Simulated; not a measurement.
PBE against PBE0 for [C4H9Si]+. Each level is taken at its own relaxed geometries (where no basis is named, def2-TZVP; DFT functionals carry a dispersion term only where D3 is named).

The structure compared is the lowest at PBE0 among those that both levels reach and that pass the checks made (modes over 15 cm⁻¹, clear bonding, no singlet with degenerate open orbitals and, where defined, T1 under 0.022 for singlets or 0.03 for open shells and <S²> within 0.1 of the pure value). Its geometry at PBE0:

```xyz
14

C      2.3159    -0.5864    -0.3842
C      1.4998     0.4273    -0.0571
Si    -0.2808     0.1882     0.0880
C     -1.3404     1.6134     0.5059
C     -1.0459    -1.4456    -0.1978
H      1.9530    -1.5909    -0.5789
H      3.3896    -0.4466    -0.4690
H      1.9201     1.4128     0.1280
H     -1.6228     2.1164    -0.4299
H     -2.2635     1.3054     1.0012
H     -0.8109     2.3452     1.1199
H     -1.4716    -1.8048     0.7475
H     -0.3574    -2.1983    -0.5802
H     -1.8851    -1.3361    -0.8935
```
Charge +1, spin multiplicity 1.

```csv
quantity,PBE,r2SCAN,B3LYP (VWN5),PBE0,PBE − PBE0
triplet above singlet (kcal/mol),56.0,50.6,56.8,54.4,+1.6
mean C–C bond of the singlet (Å),1.352,1.346,1.345,1.342,+0.010
mean C–H bond of the singlet (Å),1.099,1.092,1.091,1.092,+0.007
mean C–Si bond of the singlet (Å),1.830,1.817,1.824,1.818,+0.012
highest mode of the singlet (cm⁻¹),3155,3223,3222,3243,-88
harmonic zero-point energy of the singlet (kcal/mol),70.57,72.34,72.52,72.70,-2.12
```

Energy differences are electronic, without zero-point terms. Open shells are unrestricted. Singlets are unrestricted at PBE, r2SCAN, B3LYP (VWN5), PBE0. Only some starts were tried; other isomers or loose complexes may lie lower. Modes are matched by rank, not by symmetry. The multiplicity alone is fixed; the levels may sit in different spatial states. 

PBE0 is itself an approximate functional, so these are differences between two approximations. Differences are taken before rounding.
Like structures have the same bonds, angles within 12° and torsions within 30°; open shells and d-metal species must also agree within 0.045 Å and 12 % in the top mode, and such a diatomic may not be both longer by over 0.015 Å and stiffer by over 3 % at one level, to screen out the grossest mismatches of electronic state.
Bonds are judged by distance (1.2 times the sum of covalent radii, 1.32 for bridging hydrogen, 1.5 where pieces are held stiffly; atoms across a flat four-ring of two O, N, S or halogen bridges, and doubly bridged s-block atoms, are not joined).
